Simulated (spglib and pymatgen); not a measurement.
## KVPbO4: one structure

```cif
data_K4O16Pb4V4
_chemical_formula_sum 'K4 V4 Pb4 O16'
_space_group_name_H-M_alt 'Pnma'
_space_group_IT_number 62
_space_group_name_Hall '-P 2ac 2n'
_cell_length_a 7.85086
_cell_length_b 5.89672
_cell_length_c 10.33260
_cell_angle_alpha 90.000
_cell_angle_beta 90.000
_cell_angle_gamma 90.000
loop_
_atom_site_label
_atom_site_type_symbol
_atom_site_symmetry_multiplicity
_atom_site_Wyckoff_symbol
_atom_site_fract_x
_atom_site_fract_y
_atom_site_fract_z
_atom_site_occupancy
K1 K 4 c 0.17921 0.25000 0.08940 1
V1 V 4 c 0.24309 0.25000 0.42067 1
Pb1 Pb 4 c 0.02247 0.25000 0.71687 1
O1 O 4 c 0.02856 0.25000 0.39303 1
O2 O 4 c 0.21987 0.75000 0.09040 1
O3 O 8 d 0.33572 0.00668 0.35374 1
```

Question: With the formal charges K +1, V +5, Pb +2, O -2, give the electrostatic site potentials and the Ewald energy per formula unit.

Answer: Ewald energy -255.60 eV per KVPbO4 (-24662 kJ/mol). Potentials: K (4c) -10.05 V, V (4c) -52.03 V, Pb (4c) -20.68 V, O (4c at 0.029, 0.250, 0.393) 25.54 V, O (4c at 0.220, 0.750, 0.090) 24.84 V, O (8d) 24.72 V (zero of potential: the cell average). This is the point-charge term alone, without repulsion, polarisation or covalency.

Structure: Materials Project mp-541508, relaxed with DFT. (spglib and pymatgen; tolerance 0.01 Å.)
